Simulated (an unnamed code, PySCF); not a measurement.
This unnamed-code input computes a PBE0/def2-TZVPD energy:

Input for the unnamed code:
```yaml
crystal:
  periodic: [false, false, false]
  atoms:
    - {symbol: C, position_ang: [1.61867528, 0.01151370, -0.05790463]}
    - {symbol: C, position_ang: [0.15210933, 0.08235962, 0.04169663]}
    - {symbol: C, position_ang: [-0.93394338, 0.66228183, 0.42136136]}
    - {symbol: C, position_ang: [-1.12049636, -0.63362996, -0.32277600]}
    - {symbol: H, position_ang: [1.98897337, -0.90367361, 0.41198806]}
    - {symbol: H, position_ang: [1.92841166, -0.02334365, -1.10591988]}
    - {symbol: H, position_ang: [2.09549333, 0.86826272, 0.41995368]}
    - {symbol: H, position_ang: [-1.43204361, 1.47774204, 0.91417112]}
    - {symbol: H, position_ang: [-1.40800904, -1.53412646, 0.22085169]}
    - {symbol: H, position_ang: [-1.47089492, -0.62001220, -1.35530879]}
basis:
  gaussian:
    orbitals: def2-TZVPD
hamiltonian:
  xc: {name: PBE0}
output: {forces: true}
```

Problem. Write an input for the same energy in PySCF and say what it gives.

Solution. 
```python
from pyscf import gto, scf, dft

mol = gto.M(
    atom='''
    C     1.61867528    0.01151370   -0.05790463
    C     0.15210933    0.08235962    0.04169663
    C    -0.93394338    0.66228183    0.42136136
    C    -1.12049636   -0.63362996   -0.32277600
    H     1.98897337   -0.90367361    0.41198806
    H     1.92841166   -0.02334365   -1.10591988
    H     2.09549333    0.86826272    0.41995368
    H    -1.43204361    1.47774204    0.91417112
    H    -1.40800904   -1.53412646    0.22085169
    H    -1.47089492   -0.62001220   -1.35530879
    ''',
    basis='def2-tzvpd',
    charge=0,
    spin=0,
    verbose=4,
)

mf = dft.RKS(mol, xc='pbe0').density_fit(auxbasis='def2-universal-jkfit')
mf.grids.level = 3
mf.conv_tol = 1e-9
mf.max_cycle = 100
mf.max_memory = 1500
mf.kernel()
if not mf.converged:
    mf = mf.newton()
    mf.kernel(mf.make_rdm1())
mf.analyze()
```
It gives -155.80625 Eh, and the unnamed code -155.80618 Eh, a difference of 0.07 mEh, from the treatment of integrals and grids.
